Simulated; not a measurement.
# Al2Te2 monolayer in a perpendicular field

Aim: how the Al2Te2 monolayer screens a field along its normal, and what the field does to its bands. A positive field points along +c.

Program: an electronic-structure code. Level of theory: plane-wave DFT, PBE-D3(BJ), built-in PAW. Results are calculated unless marked as measured.

### 1. Starting point

The cell holds 4 atoms: 2 Te and 2 Al. Its edges and angles: a = 4.087 Å, b = 4.087 Å, c = 40.397 Å, α = 90.0°, β = 90.0°, γ = 120.0°. Vacuum lies along c.

### 2. Relaxing the slab

The starting cell is a guess, so the in-plane lattice and the atoms are relaxed first, with the slab cut off from its images along the normal.

input.yaml reads:

```yaml
crystal:
  lattice:
    - [4.0872, 0.0, 0.0]
    - [-2.0436, 3.5396190303, 0.0]
    - [0.0, 0.0, 40.3968387889]
  atoms:
    - { symbol: Te, position: [0.3333333333, 0.6666666667, 0.4418662582] }
    - { symbol: Al, position: [0.0, 0.0, 0.4700471612] }
    - { symbol: Al, position: [0.0, 0.0, 0.5299528388] }
    - { symbol: Te, position: [0.3333333333, 0.6666666667, 0.5581337418] }
  periodic: [true, true, false]
kpoints:
  mp_grid: { grid: [12, 12, 1] }
hamiltonian:
  xc: pbe
  dispersion: d3bj
scf:
  occupations: { method: fermi_dirac, width: 0.05 }
  convergence: { dr2_threshold: 1.0e-09 }
relax:
  f_tol: 0.004
  max_steps: 90
  cell: {}
output:
  write_potential: true
  write_density: true
  volumetric_format: npy
```

The run is started by

```sh
> dft run input.yaml --threads 2 --pin off --max-ram 3072MiB --backend cpu --events-out ev --progress --plain --runs-dir out
```

Numbers of over 12 decimals in the logs are rounded to 6 here.

Log:

```text
Warning: relax.cell: scf.convergence.dr2_threshold = 1e-9 eV is looser than the 1.85187696828e-10 eV advised for a relaxation that steers and ends on the stress (1e-10 eV for each atom of the cell: 4, times the square of relax.cell.stress_2d_tol = 0.05 N/m over 14.7 Å (the atoms' height at the walk's start and 5 Å past either face), 3.402e-2 GPa, over a crystal's default 0.05). What an SCF threshold leaves in a stress goes as its square root, and in the free energy as the threshold itself, and one threshold admits the most on a small cell: [figures from the program's tests cut] Set scf.convergence.dr2_threshold to 1.85187696828e-10 eV or tighter. [rest of the remark cut]
Engine: dft, x86_64-unknown-linux-gnu
Pseudopotentials: kind: paw
Pseudopotential: Te, paw, valence charge 16, recommended cutoff 420 eV (normal), Te.paw
Pseudopotential: Al, paw, valence charge 3, recommended cutoff 420 eV (normal), Al.paw
Functional definition: PBE
  parameter kappa = 0.804
  parameter beta = 0.066725
  exchange = pbe_x(kappa = kappa, mu = beta*pi^2/3)
  correlation = pbe_c(beta = beta)
Crystal: 4 atoms, lattice volume = 584.426 Å³
Basis set: ecut = 420 eV, 11367 PW (Γ), exchange–correlation on 60×60×576 points (8 copies of the dense FFT grid, shifted against one another)
Bands: 23, of which v1, the nominal top of the filled ones, is band 19 counted from 1 (18 counted from 0)
Symmetry: 12 space group operations
Space group: P-6m2 (ITA 187), of the structure as read, at distance tolerance 8.4e-5 Å
k-points: 19 of 144 (time reversal used)
Non-local potential: Te, projectors of the file, l = 0: 2, l = 1: 2, l = 2: 2, l = 3: 2
Non-local potential: Al, projectors of the file, l = 0: 2, l = 1: 2, l = 2: 1
PAW form: soft (Blöchl's): semilocal exchange-correlation on the pseudo side does not see the compensation charge
PAW one-centre angular grid: Te, 590 points (default); XC on 64 Gauss nodes
PAW one-centre angular grid: Al, 110 points (default); XC on 64 Gauss nodes
Initial density: superposition of atomic densities (neutral atoms: chi_scale 0, normalization atom), corrected by the library's trained network
Initial wavefunctions: pseudopotential atomic-orbital guess
Functional: x = pbe(κ = 0.804, μ = 0.219515), c = pbe(β = 0.066725)
SCF iter   1: F=—  HF=-15037.174749 eV  |F-HF|=—  |Δ(HF+E_count)|=         —  Δρ=9.11e-4  dr2=1.76e-2  ethr=1.77e-3  ⟨swp⟩=14.1  Hψ=3385  notcnv=0
preconditioner: auto → Resta (q_TF=auto, 1.730 Å⁻¹)  ε∞=1.7  [insulator: Δε(μ)=1.406 eV  Ē_g=7.943 eV  σ=0.050 eV  W_gap=1.00  n_scr=22 (ndim 8)  ℏωp=6.5 eV  f_vac=0.772  D(μ)=0.00/eV (n_scr^D=0)  ε∞_Penn≈1.7  vacuum switching on, ρ_ref=4.6e-3 e/Å³]
SCF iter   2: F=—  HF=-15037.172901 eV  |F-HF|=—  |Δ(HF+E_count)|=   1.85e-3  Δρ=5.35e-4  dr2=5.38e-3  ethr=4.64e-5  ⟨swp⟩=4.2  Hψ=1322  notcnv=0
SCF iter   3: F=—  HF=-15037.172352 eV  |F-HF|=—  |Δ(HF+E_count)|=   5.49e-4  Δρ=2.28e-4  dr2=7.18e-4  ethr=1.42e-5  ⟨swp⟩=3.7  Hψ=849  notcnv=0
SCF iter   4: F=—  HF=-15037.172734 eV  |F-HF|=—  |Δ(HF+E_count)|=   3.82e-4  Δρ=9.21e-5  dr2=8.52e-5  ethr=1.89e-6  ⟨swp⟩=2.6  Hψ=677  notcnv=0
SCF iter   5: F=—  HF=-15037.172969 eV  |F-HF|=—  |Δ(HF+E_count)|=   2.35e-4  Δρ=2.87e-5  dr2=7.41e-6  ethr=2.24e-7  ⟨swp⟩=3.5  Hψ=764  notcnv=0
SCF iter   6: F=—  HF=-15037.172983 eV  |F-HF|=—  |Δ(HF+E_count)|=   1.40e-5  Δρ=7.15e-6  dr2=4.61e-7  ethr=1.95e-8  ⟨swp⟩=3.1  Hψ=941  notcnv=0
SCF iter   7: F=—  HF=-15037.173024 eV  |F-HF|=—  |Δ(HF+E_count)|=   4.10e-5  Δρ=2.37e-6  dr2=5.62e-8  ethr=1.21e-9  ⟨swp⟩=3.1  Hψ=944  notcnv=0
SCF iter   8: F=—  HF=-15037.173024 eV  |F-HF|=—  |Δ(HF+E_count)|=   4.01e-8  Δρ=6.59e-7  dr2=3.97e-9  ethr=1.48e-10  ⟨swp⟩=3.7  Hψ=975  notcnv=0
SCF iter   9: F=-15037.173024 eV  HF=-15037.173024 eV  |F-HF|=6.89e-10  |Δ(HF+E_count)|=   1.76e-9  Δρ=7.34e-8  dr2=7.04e-11  ethr=2.63e-12  ⟨swp⟩=12.3  Hψ=3222  notcnv=0
SCF 1 converged in 9 iterations: F = -15037.173024 eV  dr2 = 7.04e-11
  greatest PAW one-centre occupation: 0.998 electrons in one spin orbital (limit 2), on the Te atom at site 3 (counted from 0), in its partial waves of l = 2
relax step   1: F+E_penalty+E_count = -15037.17302421 eV  Δ(F+E_penalty+E_count) = +0.000e0 eV  max|allowed force component| = 9.119e-1 eV/Å  Δτ_max = 0.0000 Å  P = +1.913 N/m  Ω = 584.426 Å³  fix = [c, alpha, beta]  reactions: c +0.000 N/m  (9 SCF iters, accepted)
Crystal: 4 atoms, lattice volume = 586.003 Å³
Basis set: ecut = 420 eV, 11391 PW (Γ), exchange–correlation on 60×60×576 points (8 copies of the dense FFT grid, shifted against one another)
Initial density: handed on by an earlier stage of this run
Initial wavefunctions: those handed on with the density
iter 1 solved again at ethr=2.79e-4 eV; its pass at ethr=3.10e-3 eV (dr2=1.06e-1 eV) is discarded
SCF iter   1: F=—  HF=-15037.366026 eV  |F-HF|=—  |Δ(HF+E_count)|=         —  Δρ=3.24e-3  dr2=1.10e-1  ethr=2.79e-4  ⟨swp⟩=1.9  Hψ=3723  notcnv=0
preconditioner: auto → Resta (q_TF=auto, 1.729 Å⁻¹)  ε∞=1.7  [insulator: Δε(μ)=1.866 eV  Ē_g=7.691 eV  σ=0.050 eV  W_gap=1.00  n_scr=22 (ndim 8)  ℏωp=6.5 eV  f_vac=0.763  D(μ)=0.00/eV (n_scr^D=0)  ε∞_Penn≈1.7  vacuum switching on, ρ_ref=4.3e-3 e/Å³]
SCF iter   2: F=—  HF=-15037.349642 eV  |F-HF|=—  |Δ(HF+E_count)|=   1.64e-2  Δρ=1.52e-3  dr2=3.89e-2  ethr=2.79e-4  ⟨swp⟩=4.2  Hψ=762  notcnv=0
SCF iter   3: F=—  HF=-15037.344147 eV  |F-HF|=—  |Δ(HF+E_count)|=   5.49e-3  Δρ=9.99e-4  dr2=7.20e-3  ethr=1.02e-4  ⟨swp⟩=3.4  Hψ=894  notcnv=0
SCF iter   4: F=—  HF=-15037.343662 eV  |F-HF|=—  |Δ(HF+E_count)|=   4.85e-4  Δρ=4.36e-4  dr2=1.04e-3  ethr=1.90e-5  ⟨swp⟩=2.1  Hψ=568  notcnv=0
SCF iter   5: F=—  HF=-15037.343627 eV  |F-HF|=—  |Δ(HF+E_count)|=   3.48e-5  Δρ=9.87e-5  dr2=6.79e-5  ethr=2.75e-6  ⟨swp⟩=2.4  Hψ=619  notcnv=0
SCF iter   6: F=—  HF=-15037.343682 eV  |F-HF|=—  |Δ(HF+E_count)|=   5.53e-5  Δρ=1.29e-5  dr2=1.74e-6  ethr=1.79e-7  ⟨swp⟩=2.4  Hψ=679  notcnv=0
SCF iter   7: F=—  HF=-15037.343719 eV  |F-HF|=—  |Δ(HF+E_count)|=   3.67e-5  Δρ=2.80e-6  dr2=4.80e-8  ethr=4.58e-9  ⟨swp⟩=3.1  Hψ=814  notcnv=0
SCF iter   8: F=—  HF=-15037.343719 eV  |F-HF|=—  |Δ(HF+E_count)|=   6.68e-8  Δρ=5.02e-7  dr2=1.62e-9  ethr=1.26e-10  ⟨swp⟩=3.2  Hψ=890  notcnv=0
SCF iter   9: F=-15037.343719 eV  HF=-15037.343719 eV  |F-HF|=1.38e-10  |Δ(HF+E_count)|=   2.59e-9  Δρ=1.23e-7  dr2=8.52e-11  ethr=2.63e-12  ⟨swp⟩=11.2  Hψ=3053  notcnv=0
SCF 2 converged in 9 iterations: F = -15037.343719 eV  dr2 = 8.52e-11
  greatest PAW one-centre occupation: 0.998 electrons in one spin orbital (limit 2), on the Te atom at site 0 (counted from 0), in its partial waves of l = 2
relax step   2: F+E_penalty+E_count = -15037.34371883 eV  Δ(F+E_penalty+E_count) = -1.707e-1 eV  max|allowed force component| = 6.266e-1 eV/Å  Δτ_max = 0.1949 Å  P = -0.870 N/m  Ω = 586.003 Å³  energy of the carried Pulay correction = -5.764e-5 eV  fix = [c, alpha, beta]  reactions: c -0.000 N/m  (9 SCF iters, accepted)
Crystal: 4 atoms, lattice volume = 582.357 Å³
Basis set: ecut = 420 eV, 11331 PW (Γ), exchange–correlation on 60×60×576 points (8 copies of the dense FFT grid, shifted against one another)
iter 1 solved again at ethr=1.57e-6 eV; its pass at ethr=3.10e-3 eV (dr2=5.95e-4 eV) is discarded
SCF iter   1: F=—  HF=-15037.364274 eV  |F-HF|=—  |Δ(HF+E_count)|=         —  Δρ=3.58e-4  dr2=5.43e-4  ethr=1.57e-6  ⟨swp⟩=3.8  Hψ=3657  notcnv=0
preconditioner: auto → Resta (q_TF=auto, 1.731 Å⁻¹)  ε∞=1.7  [insulator: Δε(μ)=1.872 eV  Ē_g=7.703 eV  σ=0.050 eV  W_gap=1.00  n_scr=22 (ndim 8)  ℏωp=6.5 eV  f_vac=0.763  D(μ)=0.00/eV (n_scr^D=0)  ε∞_Penn≈1.7  vacuum switching on, ρ_ref=4.3e-3 e/Å³]
SCF iter   2: F=—  HF=-15037.364372 eV  |F-HF|=—  |Δ(HF+E_count)|=   9.76e-5  Δρ=1.93e-4  dr2=1.59e-4  ethr=1.43e-6  ⟨swp⟩=1.2  Hψ=442  notcnv=0
SCF iter   3: F=—  HF=-15037.364432 eV  |F-HF|=—  |Δ(HF+E_count)|=   6.03e-5  Δρ=2.36e-5  dr2=1.75e-5  ethr=4.18e-7  ⟨swp⟩=2.2  Hψ=639  notcnv=0
SCF iter   4: F=—  HF=-15037.364421 eV  |F-HF|=—  |Δ(HF+E_count)|=   1.10e-5  Δρ=1.28e-5  dr2=3.55e-6  ethr=4.61e-8  ⟨swp⟩=3.9  Hψ=957  notcnv=0
SCF iter   5: F=—  HF=-15037.364462 eV  |F-HF|=—  |Δ(HF+E_count)|=   4.10e-5  Δρ=3.90e-6  dr2=1.11e-7  ethr=9.35e-9  ⟨swp⟩=2.5  Hψ=579  notcnv=0
SCF iter   6: F=—  HF=-15037.364462 eV  |F-HF|=—  |Δ(HF+E_count)|=   6.54e-8  Δρ=7.97e-7  dr2=1.03e-8  ethr=2.92e-10  ⟨swp⟩=4.0  Hψ=1038  notcnv=0
SCF iter   7: F=-15037.364462 eV  HF=-15037.364462 eV  |F-HF|=3.66e-10  |Δ(HF+E_count)|=   4.71e-9  Δρ=1.84e-7  dr2=3.46e-10  ethr=2.63e-12  ⟨swp⟩=10.2  Hψ=3468  notcnv=0
SCF 3 converged in 7 iterations: F = -15037.364462 eV  dr2 = 3.46e-10
relax step   3: F+E_penalty+E_count = -15037.36446248 eV  Δ(F+E_penalty+E_count) = -2.074e-2 eV  max|allowed force component| = 1.336e-1 eV/Å  Δτ_max = 0.0242 Å  P = -0.319 N/m  Ω = 582.357 Å³  energy of the carried Pulay correction = +7.589e-5 eV  fix = [c, alpha, beta]  reactions: c -0.000 N/m  (7 SCF iters, accepted)
[...]
relax step   4: F+E_penalty+E_count = -15037.36681129 eV  Δ(F+E_penalty+E_count) = -2.349e-3 eV  max|allowed force component| = 3.375e-3 eV/Å  Δτ_max = 0.0130 Å  P = -0.063 N/m  Ω = 578.763 Å³  energy of the carried Pulay correction = +2.083e-4 eV  fix = [c, alpha, beta]  reactions: c -0.000 N/m  (7 SCF iters, accepted)
[...]
relax step   5: F+E_penalty+E_count = -15037.36690284 eV  Δ(F+E_penalty+E_count) = -9.155e-5 eV  max|allowed force component| = 3.083e-3 eV/Å  Δτ_max = 0.0026 Å  P = -0.010 N/m  Ω = 577.862 Å³  energy of the carried Pulay correction = +2.416e-4 eV  fix = [c, alpha, beta]  reactions: c -0.000 N/m  (6 SCF iters, accepted)
Initial wavefunctions: pseudopotential atomic-orbital guess (no wavefunctions were taken with the density)
iter 1 solved again at ethr=4.69e-7 eV; its pass at ethr=3.10e-3 eV (dr2=1.78e-4 eV) is discarded
SCF iter   1: F=—  HF=-15037.366660 eV  |F-HF|=—  |Δ(HF+E_count)|=         —  Δρ=4.10e-6  dr2=1.73e-8  ethr=4.69e-7  ⟨swp⟩=5.6  Hψ=4968  notcnv=0
eigensolver tolerance schedule: the retry pair's looser diagonalisation over-reported the residual by 10333.14 of it (diagonalisation noise at an unbounded share of the residual, at the tolerance the schedule requests for it); recorded, not acted on — ethr = c·dr2/N_el stays at c = 1.0e-1
preconditioner: auto → Resta (q_TF=auto, 1.733 Å⁻¹)  ε∞=1.7  [insulator: Δε(μ)=1.902 eV  Ē_g=7.719 eV  σ=0.050 eV  W_gap=1.00  n_scr=22 (ndim 8)  ℏωp=6.6 eV  f_vac=0.763  D(μ)=0.00/eV (n_scr^D=0)  ε∞_Penn≈1.7  vacuum switching on, ρ_ref=4.3e-3 e/Å³]
SCF iter   2: F=—  HF=-15037.366675 eV  |F-HF|=—  |Δ(HF+E_count)|=   1.56e-5  Δρ=1.99e-6  dr2=9.06e-9  ethr=4.54e-11  ⟨swp⟩=6.1  Hψ=1575  notcnv=0
SCF iter   3: F=—  HF=-15037.366675 eV  |F-HF|=—  |Δ(HF+E_count)|=   2.24e-8  Δρ=8.70e-7  dr2=5.65e-9  ethr=2.39e-11  ⟨swp⟩=3.2  Hψ=923  notcnv=0
SCF iter   4: F=-15037.366675 eV  HF=-15037.366675 eV  |F-HF|=1.02e-10  |Δ(HF+E_count)|=   3.95e-9  Δρ=2.55e-7  dr2=4.01e-10  ethr=2.63e-12  ⟨swp⟩=15.0  Hψ=3873  notcnv=0
SCF 6 converged in 4 iterations: F = -15037.366675 eV  dr2 = 4.01e-10
relax step   6: F+E_penalty+E_count = -15037.36667532 eV  Δ(F+E_penalty+E_count) = +2.275e-4 eV  max|allowed force component| = 3.074e-3 eV/Å  Δτ_max = 0.0000 Å  P = -0.012 N/m  Ω = 577.862 Å³  fix = [c, alpha, beta]  reactions: c -0.000 N/m  stress off target by 1.18e-2 N/m on what of the cell is left free  SCF on the basis re-selected at this cell (its energy is not comparable with the rows above)  (4 SCF iters)
basis re-selected at this cell: Δ(F+E_penalty+E_count) = +2.275e-4 eV, ΔP = -0.002 N/m vs the last step (what re-selecting the basis moved, of the pressure what is left beyond the Pulay correction that the steps carried, after the strain that the cell walked since its last selection, with what the two solves' SCF thresholds leave and, on support functions, any second-order correction that the steps lacked; it is no m [...]
SCF converged after 4 iterations
Free energy (F): -15037.366675 eV
Harris-Foulkes:  -15037.366675 eV  (|F-HF|=1.02e-10)
Internal energy: -15037.366675 eV  (E = F + TS)
E sigma→0 (E₀):  -15037.366675 eV
Fermi energy:    -4.403558 eV
--- Per-component energies (eV) ---
  E_band       = -999.333582
  E_kinetic    = 404.264457
  E_local      = -69767.021598  (includes V_loc(G=0)·N_el)
  E_nonlocal   = -598.544619
  E_hartree    = 34997.230908
  E_xc         = -326.247317
  E_vxc        = -263.718267  (∫ρ·V_xc dr)
  E_paw        = -10260.294508  (= ΣΔE_a)
  E_vpaw       = -768.773559  (= ΣTr[D̂ρ^β])
  E_aug_tail   = -0.000379  (compensation charges beyond the density's cutoff)
  E_ewald      = 30514.186286
  E_disp       = -0.939904  (pairwise vdW)
  E_smearing   = -0.000000  (= −TS)
  E_closure    = -0.000000  (closes the sum)
  Σ components = -15037.366675   (vs F -15037.366675, Δ=0.00e0)
--- Forces (eV/Å), atoms counted from 1 ---
  atom   1  Te    -0.00000000    -0.00000000    -0.00009218
  atom   2  Al    -0.00000000    -0.00000000     0.00307417
  atom   3  Al     0.00000000    -0.00000000    -0.00307417
  atom   4  Te     0.00000000    -0.00000000     0.00009218
  max |Σ_I F_I| component: 1.89e-16 eV/Å
--- 2D stress c σ (N/m, compression-positive) ---
       -0.011812       0.000000       0.000000
        0.000000      -0.011812      -0.000000
        0.000000      -0.000000      -0.000000
  P = ½ c Tr σ = -0.0118 N/m
--- Band table (eV; the first three rows and the last of 19) ---
  k-point 0: bands = [... 15 lower, -5.7809, -5.6602, -5.6602, -5.4729, -2.6896, -2.3925, -1.5507, -1.5507]
  k-point 1: bands = [... 15 lower, -6.1711, -5.8986, -5.7676, -5.3968, -2.2705, -2.1202, -1.6209, -1.4062]
  k-point 2: bands = [... 15 lower, -7.0333, -6.1805, -6.0295, -5.3906, -2.5544, -1.9863, -1.1189, -0.9651]
  k-point 18: bands = [... 15 lower, -8.5857, -7.2459, -6.6924, -6.5318, -3.4610, -2.0938, -1.3213, -0.6956]
--- Relaxed structure (5 steps of the walk, 5 accepted, 1 SCFs on fresh bases) ---
  F+E_penalty+E_count = -15037.36667532 eV   max|allowed force component| = 3.074e-3 eV/Å   (the final SCF, on the basis selected at the relaxed cell)
  cell:  # Å, volume = 577.8623 Å³
    - [4.064182, 0, 0]
    - [-2.032091, 3.519685, 0]
    - [0, 0, 40.3968387889]
  atoms:
    - { symbol: Te, position: [0.333333, 0.666667, 0.436519] }
    - { symbol: Al, position: [2.9481160798040153e-19, -2.775557561562892e-17, 0.468435] }
    - { symbol: Al, position: [-2.948116079803923e-19, -2.775557561562892e-17, 0.531565] }
    - { symbol: Te, position: [0.333333, 0.666667, 0.563481] }
```

Wall time 3.2 min (2 threads of Intel Xeon at 2.50GHz (Skylake/Cascade Lake), shared host); peak memory 0.8 GiB; 4.4 min of CPU time.

Step by step:

```csv
step,energy less that of the first step (eV),largest force component (eV/Å),volume (Å³)
1,0.0000,0.9119,584.43
2,-0.1707,0.6266,586.00
3,-0.1914,0.1336,582.36
4,-0.1938,0.0034,578.76
5,-0.1939,0.0031,577.86
6*,-0.1937,0.0031,577.86
```

Relaxation steps marked * repeat the geometry before them on a plane-wave basis chosen anew for their cell, so energy and pressure can jump there.

Forces are held to the 12 operations that the run works with; a distortion that breaks them can't arise in this run.

| cell as run | before | after | change |
| --- | --- | --- | --- |
| a (Å) | 4.087 | 4.064 | -0.6 % |
| b (Å) | 4.087 | 4.064 | -0.6 % |

The atoms that moved most (Å, along periodic axes as changes of fractional coordinates times the final cell, across vacuum about the mean position):

| atom | dx | dy | dz | length |
| --- | --- | --- | --- | --- |
| Te1 | 0.000 | 0.000 | -0.216 | 0.216 |
| Te4 | 0.000 | 0.000 | 0.216 | 0.216 |
| Al3 | 0.000 | 0.000 | 0.065 | 0.065 |
| Al2 | 0.000 | 0.000 | -0.065 | 0.065 |

The relaxed structure:

```xyz
4
Lattice="4.0642 0.0000 0.0000 -2.0321 3.5197 0.0000 0.0000 0.0000 40.3968" Properties=species:S:1:pos:R:3
Te    0.0000    2.3465   17.6340
Al    0.0000    0.0000   18.9233
Al    0.0000    0.0000   21.4735
Te    0.0000    2.3465   22.7628
```

Numbers from this step:

```
gap on the k-mesh : 1.902 eV
```

The lattice constant a goes from 4.087 to 4.064 Å.

[end of part 1 of 2]

[Logs are printed without paths, hosts, clocks, repeated set-up lines and the standing remarks that a program may print on its own settings, such as how far it seeks lower states.]

[Hosts, paths, dates, database ids (printed as entryN), source tags and the programs' standing remarks are cut or masked in the printed files.]

[Maps of the electrostatic potential energy from the program leave out the sawtooth potential of an applied field or a dipole correction, so their vacuum need not be flat; planar profiles and work functions include it.]
